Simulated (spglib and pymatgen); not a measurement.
Given:

```xyz
4
Lattice="1.7537 1.0125 6.1996 -1.7537 1.0125 6.1996 0.0000 -2.0250 6.1996" Properties=species:S:1:pos:R:3 pbc="T T T"
Yb     0.0000     0.0000     9.2994
Ag     1.7537     1.0125     6.1996
O      0.0000     0.0000    16.6047
O      0.0000     0.0000     1.9940
```

**Question.** Find the space group, the conventional cell and the occupied Wyckoff positions.

**Answer.** Trigonal, point group -3m, Pearson symbol hR4; the primitive cell holds 4 atoms. Sites, in one of the equivalent choices of origin:

Space group R-3m, hexagonal axes (No. 166); a = b = 3.507 Å, c = 18.599 Å, α = β = 90.00°, γ = 120.00°

| atom | site | symmetry | x | y | z |
|---|---|---|---|---|---|
| Yb | 3b | -3m | 0.0000 | 0.0000 | 0.5000 |
| Ag | 3a | -3m | 0.0000 | 0.0000 | 0.0000 |
| O | 6c | 3m | 0.0000 | 0.0000 | 0.1072 |

Structure: Materials Project mp-13166, relaxed with DFT. Analysis: spglib and pymatgen, 0.01 Å.
